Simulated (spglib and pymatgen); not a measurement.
# La₂S₃ in Pnma

```cif
data_La8S12
_chemical_formula_sum 'La8 S12'
_space_group_name_H-M_alt 'Pnma'
_space_group_IT_number 62
_space_group_name_Hall '-P 2ac 2n'
_cell_length_a 7.62781
_cell_length_b 4.15835
_cell_length_c 15.89540
_cell_angle_alpha 90.000
_cell_angle_beta 90.000
_cell_angle_gamma 90.000
loop_
_atom_site_label
_atom_site_type_symbol
_atom_site_symmetry_multiplicity
_atom_site_Wyckoff_symbol
_atom_site_fract_x
_atom_site_fract_y
_atom_site_fract_z
_atom_site_occupancy
La1 La 4 c 0.14618 0.25000 0.79525 1
La2 La 4 c 0.26424 0.25000 0.04415 1
S1 S 4 c 0.37122 0.25000 0.43299 1
S2 S 4 c 0.14568 0.25000 0.21957 1
S3 S 4 c 0.01175 0.25000 0.60950 1
```

**Question.** How many optical modes are there at Γ, of which symmetry, and which show in IR and Raman spectra?

**Answer.** Point group mmm, 20 atoms in the primitive cell, 60 modes. Γ = 10Ag + 5B1g + 10B2g + 5B3g + 5Au + 10B1u + 5B2u + 10B3u. Acoustic: B1u + B2u + B3u. IR active: 9B1u + 4B2u + 9B3u. Raman active: 10Ag + 5B1g + 10B2g + 5B3g. Silent: 5Au. (Labels as in phonopy's character tables, standard setting.)

**Question.** State what symmetry allows for the dielectric, piezoelectric and elastic tensors.

**Answer.** 
```
Item                                                                                   Result
------------------------  -------------------------------------------------------------------
Point group                                                                               mmm
Centre of inversion                                                                       yes
Chiral (Sohncke) group                                                                     no
Spontaneous polarisation                                                            forbidden
Dielectric tensor                                       3 independent; non-zero ε11, ε22, ε33
Piezoelectric tensor                                                                 all zero
Elastic tensor            9 independent; non-zero C11, C12, C13, C22, C23, C33, C44, C55, C66
```

(Cartesian frame: a along x, b in the xy plane; Voigt indices.)

Structure: Materials Project mp-7475, relaxed with DFT. (spglib and pymatgen; tolerance 0.01 Å.)
